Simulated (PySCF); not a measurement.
Gas-phase reaction: 2 (CH₃)₃N ⇌ N₂ + 3 C₂H₆

Energies from PySCF, thermal terms from the rigid-rotor harmonic-oscillator model, ideal gas at 1 bar. † marks an energy on the PBE0/def2-TZVP geometry and frequencies; other levels use their own. All species are closed-shell singlets.

LDA/def2-TZVP† gives ΔH°(298 K) = -49 kJ.

Question: What do ωB97X-V/def2-TZVP†, ωB97M-V/def2-TZVP†, PBE/def2-SVP give?

Answer: ωB97X-V/def2-TZVP†: -182 kJ; ωB97M-V/def2-TZVP†: -191 kJ; PBE/def2-SVP: -148 kJ. For scale, ΔH°(298 K) is -49 kJ at this level, -191 kJ at ωB97M-V/def2-TZVP†, and runs from -275 to 191 kJ over the 19 levels computed.
